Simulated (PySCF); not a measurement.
Gas-phase reaction: TiCl4.H2O + H2O ⇌ TiO2 + 4 H + 2 Cl2

Method: PySCF energies (xtb for GFN2) plus ideal-gas RRHO corrections (1 bar). † marks an energy on the PBE0/def2-TZVP geometry and frequencies; other levels use their own. MP2 and CCSD(T) freeze the core. 6-31G* has spherical d functions here. Open shells (unrestricted): H (multiplicity 2); the rest are closed-shell singlets. GFN2 has no spin-polarisation term. B3LYP is the form with VWN-RPA correlation. Adducts (TiCl4.H2O) have no counterpoise correction, and HF, PBE, BLYP, B3LYP and PBE0 lack dispersion. TiCl4.H2O: computed as isolated molecules; such fragments, hydroxides, amides, oligomers or adducts are transient or little studied in the gas. MP2 isn't extrapolated to the basis-set limit; its ΔH°(298 K) is 1738.3 kJ in def2-SVP and 1761.8 kJ in def2-TZVPP. CCSD(T) isn't extrapolated to the basis-set limit. The harmonic model lacks anharmonicity and excited electronic states, which grow with temperature; levels with a mode under 35 cm⁻¹ are left out. Soft modes under 120 cm⁻¹ make the harmonic entropy rough for TiCl4.H2O. Warning, large T1 diagnostic: TiCl4.H2O, TiO2 (CCSD(T)/def2-SVP†).

```tsv
level	ΔE electronic, kJ	ΔH°(298 K), kJ	ΔS°(298 K), J/K	ΔG°(2500 K), kJ
B3LYP/6-31G*	1874	1775	546	368
B3LYP/def2-TZVP†	1900	1799	548	392
BLYP/def2-TZVP†	1824	1724	548	316
CCSD(T)/def2-SVP†	1919	1818	548	410
GFN2-xTB	2241	2149	537	770
M06-2X/def2-TZVP†	1981	1881	548	473
MP2/def2-TZVPP†	1862	1762	548	354
PBE/def2-TZVP†	1832	1732	548	324
PBE0/def2-QZVP†	1914	1813	548	405
PBE0/def2-SVP†	1938	1838	548	430
LDA/def2-TZVP†	2016	1916	548	508
```
ΔH° is lowest at BLYP/def2-TZVP† and highest at GFN2-xTB. No reference value is set beside these.
